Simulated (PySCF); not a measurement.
Gas-phase reaction: GeH2 + GeH2Cl2 ⇌ GeHCl + GeH3Cl

Energies from PySCF, thermal terms from the rigid-rotor harmonic-oscillator model, ideal gas at 1 bar. † marks an energy on the PBE0/def2-TZVP geometry and frequencies; other levels use their own. CCSD(T) freezes the core. 6-31G* has spherical d functions here. All species are closed-shell singlets. B3LYP is the form with VWN-RPA correlation. Ge: all electrons, no relativistic terms. GeH2, GeHCl: computed as isolated molecules; such fragments, hydroxides, amides, oligomers or adducts are transient or little studied in the gas. CCSD(T) isn't extrapolated to the basis-set limit; its ΔH°(298 K) is -43.2 kJ in def2-SVP and -46.8 kJ in def2-TZVPP. The harmonic model lacks anharmonicity and excited electronic states, which grow with temperature; levels with a mode under 35 cm⁻¹ are left out.

```tsv
level	ΔE electronic, kJ	ΔH°(298 K), kJ	ΔS°(298 K), J/K	ΔG°(2000 K), kJ
B3LYP/6-31G*	-61	-58	7	-67
BLYP/def2-TZVP†	-65	-62	7	-70
CCSD(T)/def2-TZVPP†	-50	-47	7	-56
HF/def2-TZVP†	-48	-44	7	-53
M06-2X/def2-TZVP†	-50	-47	7	-55
PBE/def2-TZVP†	-62	-59	7	-68
ωB97X-V/def2-TZVP†	-53	-49	7	-58
```
ΔH° is lowest at BLYP/def2-TZVP† and highest at HF/def2-TZVP†. No reference value is set beside these.
